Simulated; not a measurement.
# (KCl)3(SrS)1 [001] superlattice, started as rocksalt type: phonons and vibrational spectra

Wanted: vibrations and spectra of (KCl)3(SrS)1 [001] superlattice, started as rocksalt type; the cell is already relaxed.

Main program and level: unnamed code; DFT PBEsol, scalar-relativistic, plane waves, PAW.

The structure was built from a prototype and need not be the compound's stable phase.

## 1. Set-up

Symmetry: P4/mmm, No. 123, tetragonal system. Conventional cell: a = 4.312 Å, b = 4.312 Å, c = 12.425 Å, α = 90.00°, β = 90.00°, γ = 90.00°. Nearest to Cl lie 1 Sr at 3.02 Å and 5 K at 3.05 to 3.19 Å. Cl has 6 K at 3.05 to 3.14 Å nearest. Nearest to K lie 5 Cl at 3.05 to 3.14 Å and 1 S at 3.07 Å. K has 6 Cl at 3.05 to 3.19 Å nearest. Nearest to S lie 4 Sr at 3.05 Å and 2 K at 3.07 Å. Nearest to Sr lie 2 Cl at 3.02 Å and 4 S at 3.05 Å. Farther neighbours and most contacts between anions are not listed.

## 2. Zone-centre response

The cell comes from relaxations at this level that are not shown. The zone centre is the only wavevector solved here; it holds the modes that light can see, as far as symmetry allows. The response to a homogeneous field gives the Born charges and the dielectric tensor, and its change with displacement the Raman tensors.

input.yaml reads:

```yaml
crystal:
  lattice:
    - [3.0491258245, 3.0491258245, 0.0]
    - [-3.0491258245, 3.0491258245, 0.0]
    - [0.0, 0.0, 12.424993418]
  atoms:
    - { symbol: Cl, position: [0.5, 0.5, -0.006763181] }
    - { symbol: Cl, position: [1.0, 0.0, 0.25] }
    - { symbol: Cl, position: [0.5, 0.5, 0.506763181] }
    - { symbol: K, position: [0.0, 0.0, -0.0029378813] }
    - { symbol: K, position: [0.5, 0.5, 0.25] }
    - { symbol: K, position: [0.0, 0.0, 0.5029378813] }
    - { symbol: S, position: [1.0, 0.0, 0.75] }
    - { symbol: Sr, position: [0.5, 0.5, 0.75] }
kpoints:
  mp_grid: { grid: [4, 4, 2] }
hamiltonian:
  xc: pbesol
scf:
  occupations: { method: fixed }
output:
  eigenvalues: true
phonons:
  method: dfpt
  dielectric: true
  rigid_motions: translations
  raman: true
```

Command:

```console
$ dft run input.yaml --threads 8 --pin off --max-ram 14336MiB --backend cpu --events-out ev --progress --plain --runs-dir out
```

Numbers of over 12 decimals in the logs are rounded to 6 here.

The log of the run:

```text
Engine: dft, aarch64-unknown-linux-gnu
Pseudopotentials: kind: paw
Pseudopotential: Cl, paw, valence charge 7, recommended cutoff 420 eV (normal), Cl.paw
Pseudopotential: K, paw, valence charge 9, recommended cutoff 420 eV (normal), K.paw
Pseudopotential: S, paw, valence charge 6, recommended cutoff 420 eV (normal), S.paw
Pseudopotential: Sr, paw, valence charge 10, recommended cutoff 420 eV (normal), Sr.paw
Functional definition: PBEsol
  exchange = pbesol_x
  correlation = pbesol_c
Crystal: 8 atoms, lattice volume = 231.035 Å³
Basis set: ecut = 420 eV, 4449 PW (Γ), exchange–correlation on 60×60×180 points (8 copies of the dense FFT grid, shifted against one another)
Bands: 40, of which v1, the nominal top of the filled ones, is band 32 counted from 1 (31 counted from 0)
Symmetry: 16 space group operations
k-points: 14 of 32 (irreducible under 2 space group operations, time reversal used)
Non-local potential: Cl, projectors of the file, l = 0: 2, l = 1: 2, l = 2: 2
Non-local potential: K, projectors of the file, l = 0: 3, l = 1: 2, l = 2: 2
Non-local potential: S, projectors of the file, l = 0: 2, l = 1: 2, l = 2: 2
Non-local potential: Sr, projectors of the file, l = 0: 3, l = 1: 2, l = 2: 2
PAW form: soft (Blöchl's): semilocal exchange-correlation on the pseudo side does not see the compensation charge
PAW frozen core: Cl, regenerated for the run's functional, and the local potential with it (the file was generated under x = pbe(κ = 0.804, μ = 0.219515), c = pbe(β = 0.066725))
PAW frozen core: K, regenerated for the run's functional, and the local potential with it (the file was generated under x = pbe(κ = 0.804, μ = 0.219515), c = pbe(β = 0.066725))
PAW frozen core: S, regenerated for the run's functional, and the local potential with it (the file was generated under x = pbe(κ = 0.804, μ = 0.219515), c = pbe(β = 0.066725))
PAW frozen core: Sr, regenerated for the run's functional, and the local potential with it (the file was generated under x = pbe(κ = 0.804, μ = 0.219515), c = pbe(β = 0.066725))
PAW one-centre angular grid: Cl, 110 points (default); XC on 64 Gauss nodes
PAW one-centre angular grid: K, 110 points (default); XC on 64 Gauss nodes
PAW one-centre angular grid: S, 110 points (default); XC on 64 Gauss nodes
PAW one-centre angular grid: Sr, 110 points (default); XC on 64 Gauss nodes
Initial density: superposition of atomic densities (neutral atoms: chi_scale 0, normalization atom), corrected by the library's trained network
Initial wavefunctions: pseudopotential atomic-orbital guess
Functional: x = pbesol(κ = 0.804, μ = 0.123457), c = pbesol(β = 0.046)
SCF iter   1: F=—  HF=-12123.370070 eV  |F-HF|=—  |Δ(HF+E_count)|=         —  Δρ=3.66e-3  dr2=4.98e-2  ethr=1.77e-3  ⟨swp⟩=5.8  Hψ=2212  notcnv=0  defer=72
preconditioner: auto → Resta (q_TF=auto, 2.203 Å⁻¹)  ε∞=2.7  [insulator: Δε(μ)=2.970 eV  Ē_g=13.870 eV  n_scr=48 (ndim 8)  ℏωp=18.3 eV  f_vac=0.047  ε∞_Penn≈2.7]
SCF iter   2: F=—  HF=-12123.356255 eV  |F-HF|=—  |Δ(HF+E_count)|=   1.38e-2  Δρ=1.32e-3  dr2=5.53e-3  ethr=7.78e-5  ⟨swp⟩=3.0  Hψ=918  notcnv=0  defer=83
SCF iter   3: F=—  HF=-12123.355161 eV  |F-HF|=—  |Δ(HF+E_count)|=   1.09e-3  Δρ=4.37e-4  dr2=4.94e-4  ethr=8.64e-6  ⟨swp⟩=3.0  Hψ=771  notcnv=0  defer=84
SCF iter   4: F=—  HF=-12123.355236 eV  |F-HF|=—  |Δ(HF+E_count)|=   7.54e-5  Δρ=6.96e-5  dr2=1.62e-5  ethr=7.72e-7  ⟨swp⟩=2.7  Hψ=762  notcnv=0  defer=84
SCF iter   5: F=—  HF=-12123.355258 eV  |F-HF|=—  |Δ(HF+E_count)|=   2.14e-5  Δρ=2.91e-5  dr2=2.32e-6  ethr=2.53e-8  ⟨swp⟩=2.0  Hψ=901  notcnv=0  defer=79
SCF iter   6: F=—  HF=-12123.355188 eV  |F-HF|=—  |Δ(HF+E_count)|=   6.99e-5  Δρ=6.52e-6  dr2=1.06e-7  ethr=3.62e-9  ⟨swp⟩=2.0  Hψ=734  notcnv=0  defer=68
SCF iter   7: F=—  HF=-12123.355188 eV  |F-HF|=—  |Δ(HF+E_count)|=   1.64e-7  Δρ=1.76e-6  dr2=9.31e-9  ethr=1.65e-10  ⟨swp⟩=2.0  Hψ=856  notcnv=0  defer=68
SCF iter   8: F=—  HF=-12123.355188 eV  |F-HF|=—  |Δ(HF+E_count)|=   1.44e-8  Δρ=6.14e-7  dr2=9.13e-10  ethr=1.45e-11  ⟨swp⟩=2.0  Hψ=913  notcnv=0  defer=68
SCF iter   9: F=-12123.355188 eV  HF=-12123.355188 eV  |F-HF|=4.37e-11  |Δ(HF+E_count)|=  4.86e-10  Δρ=1.49e-7  dr2=5.64e-11  ethr=1.00e-12  ⟨swp⟩=19.1  Hψ=4613  notcnv=0
SCF 1 converged in 9 iterations: F = -12123.355188 eV  dr2 = 5.64e-11
  greatest PAW one-centre occupation: 0.987 electrons in one spin orbital (limit 2), on the K atom at site 5 (counted from 0), in its partial waves of l = 0
DFPT response loops at Γ: preconditioner auto → Resta (q_TF=auto, 2.203 Å⁻¹)  ε∞=4.5 (no band partly filled); β = 1.00, the filter's whole step (`scf.mixing.beta` (0.50) is not read by the response loops at its default; to damp them type it under 1.00, their step now; it binds the ground state too); Broyden in place of MSR1
── the response to a field inside a basis, on 8×8×4 k-points: an SCF that follows is theirs, and a resumed run solves both again ──
Bands: 33, of which v1, the nominal top of the filled ones, is band 32 counted from 1 (31 counted from 0)
k-points: 20 of 256
Initial density: handed on by an earlier stage of this run
Initial wavefunctions: pseudopotential atomic-orbital guess (no wavefunctions were taken with the density)
Eigensolver: Dense (20 Hₖ)
SCF iter   1: F=—  HF=-12123.224472 eV  |F-HF|=—  |Δ(HF+E_count)|=         —  Δρ=3.88e-4  dr2=9.84e-5  ethr=1.00e-1
preconditioner: auto → Resta (q_TF=auto, 2.203 Å⁻¹)  ε∞=3.0  [insulator: Δε(μ)=3.242 eV  Ē_g=12.781 eV  n_scr=48 (ndim 8)  ℏωp=18.3 eV  f_vac=0.040  ε∞_Penn≈3.0]
SCF iter   2: F=—  HF=-12123.224522 eV  |F-HF|=—  |Δ(HF+E_count)|=   5.04e-5  Δρ=2.03e-4  dr2=2.72e-5  ethr=1.54e-7
SCF iter   3: F=—  HF=-12123.224545 eV  |F-HF|=—  |Δ(HF+E_count)|=   2.24e-5  Δρ=1.72e-5  dr2=7.61e-7  ethr=4.25e-8
SCF iter   4: F=—  HF=-12123.224545 eV  |F-HF|=—  |Δ(HF+E_count)|=   3.29e-8  Δρ=4.54e-6  dr2=3.89e-8  ethr=1.19e-9
SCF iter   5: F=—  HF=-12123.224545 eV  |F-HF|=—  |Δ(HF+E_count)|=   4.28e-8  Δρ=1.22e-6  dr2=4.23e-9  ethr=6.07e-11
SCF iter   6: F=—  HF=-12123.224545 eV  |F-HF|=—  |Δ(HF+E_count)|=   6.89e-9  Δρ=2.96e-7  dr2=2.29e-10  ethr=6.61e-12
SCF iter   7: F=-12123.224545 eV  HF=-12123.224545 eV  |F-HF|=3.46e-11  |Δ(HF+E_count)|=  4.37e-10  Δρ=9.08e-8  dr2=2.81e-11  ethr=1.00e-12
SCF 1 converged in 7 iterations: F = -12123.224545 eV  dr2 = 2.81e-11
DFPT response loops at Γ: preconditioner auto → Resta (q_TF=auto, 2.203 Å⁻¹)  ε∞=4.3 (no band partly filled); β = 1.00, the filter's whole step (`scf.mixing.beta` (0.50) is not read by the response loops at its default; to damp them type it under 1.00, their step now; it binds the ground state too); Broyden in place of MSR1
[...]
3.059260    -0.000000     0.000000
       -0.000000     3.059260     0.000000
        0.000000     0.000000     2.774033
  ε⁰ (static dielectric tensor: ions relaxed, cell fixed):
        7.485960    -0.000000    -0.000000
       -0.000000     7.485960    -0.000000
       -0.000000    -0.000000     6.832931
  ε⁰ − ε∞ (ionic part):
        4.426700    -0.000000    -0.000000
       -0.000000     4.426700    -0.000000
       -0.000000    -0.000000     4.058899
  softest optical mode at Γ: 41.69 cm⁻¹; the repairs (sum rule, projections) moved no ω² at Γ by more than (1.47 cm⁻¹)²
  Born effective charges Z* (e; rows j = field, columns β = displacement):
    site 0:
        -1.07987   -0.00000   -0.00000
         0.00000   -1.07987    0.00000
         0.00000    0.00000   -1.33805
    site 1:
        -1.13487    0.00000   -0.00000
         0.00000   -1.13487    0.00000
         0.00000    0.00000   -1.25549
    site 2:
        -1.07987   -0.00000   -0.00000
        -0.00000   -1.07987    0.00000
         0.00000    0.00000   -1.33805
    site 3:
         1.08842    0.00000   -0.00000
        -0.00000    1.08842    0.00000
        -0.00000   -0.00000    1.12725
    site 4:
         1.13018    0.00000   -0.00000
        -0.00000    1.13018    0.00000
         0.00000    0.00000    1.27662
    site 5:
         1.08842    0.00000    0.00000
        -0.00000    1.08842   -0.00000
         0.00000    0.00000    1.12725
    site 6:
        -2.56795   -0.00000   -0.00000
         0.00000   -2.56795    0.00000
         0.00000    0.00000   -1.34023
    site 7:
         2.55552    0.00000   -0.00000
        -0.00000    2.55552    0.00000
         0.00000    0.00000    1.74070
  Z* charge neutrality: 1.665e-2 e pre-enforcement
  solved inside a basis spanned on kpoints, on 8×8×4 k-points: ε∞ is read to err by 1.9e-2, Z* by 1.6e-2 e (field_mesh: kpoints solves on kpoints); Z* is corrected for what the basis lacks
  Raman tensors (in the event stream and the table raman_tensors.tsv): an entry may err by 3.7e-1 Å², one of the second-order susceptibility by 9.9e-19 pm/V (basis, points and sum rule); their sum over the sites missed zero by 2.220e-16 Å² ahead of its enforcement
  optical modes at Γ without the LO–TO term, one row a degenerate level:
      ω (cm⁻¹)  modes    IR ((D/Å)²/amu)  static Raman (Å⁴/amu)  depolarisation
         41.69      2             0.0027                 0.0000               —
         50.92      2             0.0000                 0.0354           0.750
         66.98      2             0.0099                 0.0000               —
        100.36      1             0.0053                 0.0000               —
        112.02      1             1.3189                 0.0000               —
        120.82      1             0.0000                 3.1493           0.006
        126.91      1             4.5889                 0.0000               —
        145.31      2            14.7876                 0.0000               —
        154.26      1             0.2148                 0.0000               —
        165.80      2             4.5770                 0.0000               —
        170.14      2             0.0000                 0.0305           0.750
        170.44      2             2.5683                 0.0000               —
        174.27      1             0.0000                 1.4856           0.021
        210.75      1             1.7799                 0.0000               —
  optical modes at Γ + LO–TO along q̂ = [1.0000, 0.0000, 0.0000]:
      ω (cm⁻¹)  modes    IR ((D/Å)²/amu)  static Raman (Å⁴/amu)  depolarisation
         41.69      1             0.0014                 0.0000               —
         41.71      1             0.0002                 0.0000               —
         50.92      2             0.0000                 0.0354           0.750
         66.98      1             0.0049                 0.0000               —
         67.02      1             0.0006                 0.0000               —
        100.36      1             0.0053                 0.0000               —
        112.02      1             1.3189                 0.0000               —
        120.82      1             0.0000                 3.1493           0.006
        126.91      1             4.5889                 0.0000               —
        145.31      1             7.3938                 0.0000               —
        154.26      1             0.2148                 0.0000               —
        159.21      1             0.1092                 0.0000               —
        165.80      1             2.2885                 0.0000               —
        169.06      1             0.0138                 0.0000               —
        170.14      2             0.0000                 0.0305           0.750
        170.44      1             1.2841                 0.0000               —
        174.27      1             0.0000                 1.4856           0.021
        210.75      1             1.7799                 0.0000               —
        238.39      1            10.8488                 0.0000               —
  optical modes at Γ + LO–TO along q̂ = [0.0000, 1.0000, 0.0000]:
      ω (cm⁻¹)  modes    IR ((D/Å)²/amu)  static Raman (Å⁴/amu)  depolarisation
         41.69      1             0.0014                 0.0000               —
         41.71      1             0.0002                 0.0000               —
         50.92      2             0.0000                 0.0354           0.750
         66.98      1             0.0049                 0.0000               —
         67.02      1             0.0006                 0.0000               —
        100.36      1             0.0053                 0.0000               —
        112.02      1             1.3189                 0.0000               —
        120.82      1             0.0000                 3.1493           0.006
        126.91      1             4.5889                 0.0000               —
        145.31      1             7.3938                 0.0000               —
        154.26      1             0.2148                 0.0000               —
        159.21      1             0.1092                 0.0000               —
        165.80      1             2.2885                 0.0000               —
        169.06      1             0.0138                 0.0000               —
        170.14      2             0.0000                 0.0305           0.750
        170.44      1             1.2841                 0.0000               —
        174.27      1             0.0000                 1.4856           0.021
        210.75      1             1.7799                 0.0000               —
        238.39      1            10.8488                 0.0000               —
  optical modes at Γ + LO–TO along q̂ = [0.0000, 0.0000, 1.0000]:
      ω (cm⁻¹)  modes    IR ((D/Å)²/amu)  static Raman (Å⁴/amu)  depolarisation
         41.69      2             0.0027                 0.0000               —
         50.92      2             0.0000                 0.0354           0.750
         66.98      2             0.0099                 0.0000               —
        100.38      1             0.0002                 0.0000               —
        114.97      1             0.0259                 0.0000               —
        120.82      1             0.0000                 3.1493           0.006
        145.31      2            14.7876                 0.0000               —
        152.43      1             0.1146                 0.0000               —
        165.80      2             4.5770                 0.0000               —
        170.14      2             0.0000                 0.0305           0.750
        170.44      2             2.5683                 0.0000               —
        174.27      1             0.0000                 1.4856           0.021
        174.37      1             2.2253                 0.0000               —
        237.32      1             5.5418                 0.0000               —
[key lines of the parts left out:]
SCF converged after 9 iterations
Free energy (F): -12123.355188 eV
Fermi energy:    3.985378 eV
```

Run time: 3 min. Hardware: 8 threads of Arm Neoverse V2, shared host; peak memory 2.5 GiB; 22 min of CPU time.

The column dr2 measures how far the density is from self-consistency, as an energy; F and HF (Harris–Foulkes) agree once it is small.

A gap read on the k-mesh alone can miss the band edges.

This step gave:

| Item | Value |
| --- | --- |
| gap on the k-mesh | 2.989 eV |
| volume per atom | 28.88 Å³ |
| sum-rule residual before enforcement | 1.93e-4 eV/Å² |
| miss of the charge sum rule | 0.01665 e |
| estimated error of the dielectric tensor | 0.01904 |
| estimated error of the Born charges | 0.01554 e |
| point group | 4/mmm |
| highest optical mode at the zone centre (no LO-TO term) | 210.8 cm⁻¹ |
| lowest optical zone-centre mode | 41.69 cm⁻¹ |
| mean high-frequency dielectric constant | 2.964 |
| largest Born charge (third of the trace) | 2.284 e |
| mean static dielectric constant | 7.268 |
| top of the zone-centre spectrum with the field | 238.4 cm⁻¹ |

Without the LO-TO term. Patterns of degenerate modes are one choice out of their space. Modes at Γ, with each element's share of the kinetic energy:

```
mode  frequency (cm⁻¹)  symmetry  Cl %  K %  S %  Sr %
   1               0.0  acoustic    31   34    9    26
   2               0.0  acoustic    31   34    9    26
   3               0.0  acoustic    31   34    9    26
   4              41.7        Eu    36   38    6    19
   5              41.7        Eu    36   38    6    19
   6              50.9        Eg    46   54    0     0
   7              50.9        Eg    46   54    0     0
   8              67.0        Eu    27   33    8    32
   9              67.0        Eu    27   33    8    32
  10             100.4       A2u    28   40    4    29
  11             112.0       A2u    23   59    5    13
  12             120.8       A1g    49   51    0     0
  13             126.9       A2u    68   26    3     3
  14             145.3        Eu     0    1   75    23
  15             145.3        Eu     0    1   75    23
  16             154.3       A2u    48   29    0    23
  17             165.8        Eu    52   48    0     0
  18             165.8        Eu    52   48    0     0
  19             170.1        Eg    54   46    0     0
  20             170.1        Eg    54   46    0     0
  21             170.4        Eu    53   46    1     0
  22             170.4        Eu    53   46    1     0
  23             174.3       A1g    51   49    0     0
  24             210.8       A2u     2   12   79     7
```

Displacements in mode 4 (41.7 cm⁻¹), the largest set to 1:
```
Cl1  0.01 -0.13  0.00
Cl2 -0.11  1.00  0.00
Cl3  0.01 -0.13  0.00
K4   0.01 -0.12  0.00
K5  -0.11  0.98  0.00
K6   0.01 -0.12  0.00
S7   0.05 -0.44  0.00
Sr8  0.05 -0.47  0.00
```

Displacements in mode 17 (165.8 cm⁻¹), the largest set to 1:
```
Cl1  0.00  0.16  0.00
Cl2 -0.02  1.00  0.00
Cl3  0.00  0.16  0.00
K4   0.00 -0.13  0.00
K5   0.02 -0.92  0.00
K6   0.00 -0.13  0.00
S7   0.00 -0.05  0.00
Sr8  0.00  0.01  0.00
```

Optical modes at the zone centre, without and with the macroscopic field of the longitudinal modes; each column is sorted by frequency, so a row need not hold one and the same mode. Modes with and without the field, by row:

```csv
rank among optical modes,no field (cm⁻¹),"q along (1, 0, 0) (cm⁻¹)","q along (0, 0, 1) (cm⁻¹)"
1,41.7,41.7,41.7
2,41.7,41.7,41.7
3,50.9,50.9,50.9
4,50.9,50.9,50.9
5,67,67,67
6,67,67,67
7,100.4,100.4,100.4
8,112,112,115
9,120.8,120.8,120.8
10,126.9,126.9,145.3
11,145.3,145.3,145.3
12,145.3,154.3,152.4
13,154.3,159.2,165.8
14,165.8,165.8,165.8
15,165.8,169.1,170.1
16,170.1,170.1,170.1
17,170.1,170.1,170.4
18,170.4,170.4,170.4
19,170.4,174.3,174.3
20,174.3,210.8,174.4
21,210.8,238.4,237.3
```

Born charge (rows field, columns displacement) (e), principal values of the symmetric part by kind of site:

| atom | atoms with these values | low | middle | high | mean |
| --- | --- | --- | --- | --- | --- |
| Cl1 | 2 | -1.34 | -1.08 | -1.08 | -1.17 |
| Cl2 | 1 | -1.26 | -1.13 | -1.13 | -1.18 |
| K4 | 2 | 1.09 | 1.09 | 1.13 | 1.10 |
| K5 | 1 | 1.13 | 1.13 | 1.28 | 1.18 |
| S7 | 1 | -2.57 | -2.57 | -1.34 | -2.16 |
| Sr8 | 1 | 1.74 | 2.56 | 2.56 | 2.28 |

In full for K4:

```
1.09 0.00 0.00
0.00 1.09 0.00
0.00 0.00 1.13
```

High-frequency dielectric tensor:

```
3.06 0.00 0.00
0.00 3.06 0.00
0.00 0.00 2.77
```

Static dielectric tensor (ions relaxed, fixed cell):

```
7.49 0.00 0.00
0.00 7.49 0.00
0.00 0.00 6.83
```

Transverse modes. Lines of the infrared spectrum (strongest = 100):

| position (cm⁻¹) | lines merged | relative intensity |
| --- | --- | --- |
| 42 | 1 | 0.0 |
| 51 | 1 | 0.0 |
| 67 | 1 | 0.1 |
| 100 | 1 | 0.0 |
| 112 | 1 | 8.9 |
| 121 | 1 | 0.0 |
| 127 | 1 | 31 |
| 145 | 1 | 100 |
| 154 | 1 | 1.5 |
| 166 | 1 | 31 |
| 170 | 2 | 17 |
| 174 | 1 | 0.0 |
| 211 | 1 | 12 |

(Continued in part 2 of 2.)

[Logs are printed without paths, hosts, clocks, repeated set-up lines and the standing remarks that a program may print on its own settings, such as how far it seeks lower states.]

[Hosts, paths, dates, database ids (printed as entryN), source tags and the programs' standing remarks are cut or masked in the printed files.]
